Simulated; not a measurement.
Input (CCSD(T)/aug-cc-pVDZ):

Input for the program:
```yaml
crystal:
  periodic: [false, false, false]
  atoms:
    - {symbol: C, position_ang: [1.43673347, 0.57648017, -0.84040338]}
    - {symbol: Se, position_ang: [0.47520126, -0.43726147, 0.37693803]}
    - {symbol: C, position_ang: [-1.20517257, 0.59640465, 0.35660212]}
    - {symbol: C, position_ang: [-1.97648129, 0.47364151, -0.94630578]}
    - {symbol: H, position_ang: [1.12929210, 1.58567134, -1.06995736]}
    - {symbol: H, position_ang: [2.42116029, 0.22890730, -1.11127065]}
    - {symbol: H, position_ang: [-0.93640566, 1.62882835, 0.57752650]}
    - {symbol: H, position_ang: [-1.77348710, 0.20873884, 1.20153263]}
    - {symbol: H, position_ang: [-2.25389906, -0.56238967, -1.14276636]}
    - {symbol: H, position_ang: [-1.38260379, 0.82712431, -1.78935315]}
    - {symbol: H, position_ang: [-2.89137722, 1.07085128, -0.90096217]}
basis:
  gaussian:
    orbitals: aug-cc-pVDZ
magnetization: {spin_polarized: true, initial_magnetization: 1}
correlation: {method: ccsd_t, electrons: outside_noble_gas}
output: {forces: true}
```

Output:

```
Functional definition: HF
integrals: 1.02 GiB planned
1710 factors; integrals over basis functions are off by at most 8.9e-4 eV
mean field: 1.48 GiB planned
mean field evaluation 1: about -68499.3591 eV, gradient 2.5e1 eV
mean field evaluation 2: about -68499.3682 eV, gradient 2.5e1 eV
mean field evaluation 4: about -68503.2321 eV, gradient 3.0e0 eV
mean field evaluation 8: about -68503.4397 eV, gradient 3.3e-1 eV
mean field evaluation 16: about -68503.2224 eV, gradient 3.0e0 eV
mean field evaluation 32: about -68498.7059 eV, gradient 1.9e0 eV
mean field -68503.44388904 eV, -2517.4551296201 hartree, gradient 1.6e-6 eV, S^2 0.771557; 1 other end points of the search recorded, 0 dependent functions left out
17 core orbitals not correlated
reference -68503.44388904 eV, -2517.4551296201 hartree; 13, 12 occupied and 138, 139 virtual orbitals, 1710 factors
densities: 6.66 GiB planned
second order -15.07517798 eV of doubles, -0.00000000 eV of singles
coupled cluster: 3.68 GiB planned
cycle   1  -16.08794342 eV  change    -1.0e0 eV  update   9.8e-2
cycle   2  -16.57048961 eV  change   -4.8e-1 eV  update   3.3e-2
cycle   3  -16.66711858 eV  change   -9.7e-2 eV  update   2.0e-2
cycle   4  -16.67062213 eV  change   -3.5e-3 eV  update   1.1e-2
cycle   5  -16.67240900 eV  change   -1.8e-3 eV  update   5.1e-3
cycle   6  -16.67309758 eV  change   -6.9e-4 eV  update   1.8e-3
cycle   7  -16.67304764 eV  change    5.0e-5 eV  update   6.3e-4
cycle   8  -16.67310753 eV  change   -6.0e-5 eV  update   2.8e-4
cycle   9  -16.67304205 eV  change    6.5e-5 eV  update   1.1e-4
cycle  10  -16.67300466 eV  change    3.7e-5 eV  update   5.2e-5
cycle  11  -16.67303246 eV  change   -2.8e-5 eV  update   2.8e-5
cycle  12  -16.67303845 eV  change   -6.0e-6 eV  update   1.5e-5
cycle  13  -16.67304399 eV  change   -5.5e-6 eV  update   6.8e-6
cycle  14  -16.67304129 eV  change    2.7e-6 eV  update   2.8e-6
cycle  15  -16.67303858 eV  change    2.7e-6 eV  update   1.3e-6
perturbative correction -0.59118114 eV, -0.0217255060 hartree
the calculation of the forces begins
Total energy: -68520.70810875 eV, -2518.0895779926 hartree
Atom 0 at     1.436733     0.576480    -0.840403 Å, force    -0.171158    -0.109203    -0.018102 eV/Å
Atom 1 at     0.475201    -0.437261     0.376938 Å, force    -0.078184    -0.370705     0.293948 eV/Å
Atom 2 at    -1.205173     0.596405     0.356602 Å, force     0.298142    -0.168934    -0.076721 eV/Å
Atom 3 at    -1.976481     0.473642    -0.946306 Å, force    -0.015542     0.006156     0.011194 eV/Å
Atom 4 at     1.129292     1.585671    -1.069957 Å, force    -0.162034     0.534394    -0.119308 eV/Å
Atom 5 at     2.421160     0.228907    -1.111271 Å, force     0.507164    -0.169902    -0.146811 eV/Å
Atom 6 at    -0.936406     1.628828     0.577527 Å, force     0.116552     0.505917     0.095652 eV/Å
Atom 7 at    -1.773487     0.208739     1.201533 Å, force    -0.283779    -0.179860     0.393557 eV/Å
Atom 8 at    -2.253899    -0.562390    -1.142766 Å, force    -0.113602    -0.470694    -0.075493 eV/Å
Atom 9 at    -1.382604     0.827124    -1.789353 Å, force     0.286415     0.166547    -0.382116 eV/Å
Atom 10 at    -2.891377     1.070851    -0.900962 Å, force    -0.383974     0.256284     0.024202 eV/Å
Dipole moment:    -0.246961     0.180730    -0.009335 e Å
```

It need not be the lowest isomer of its formula.
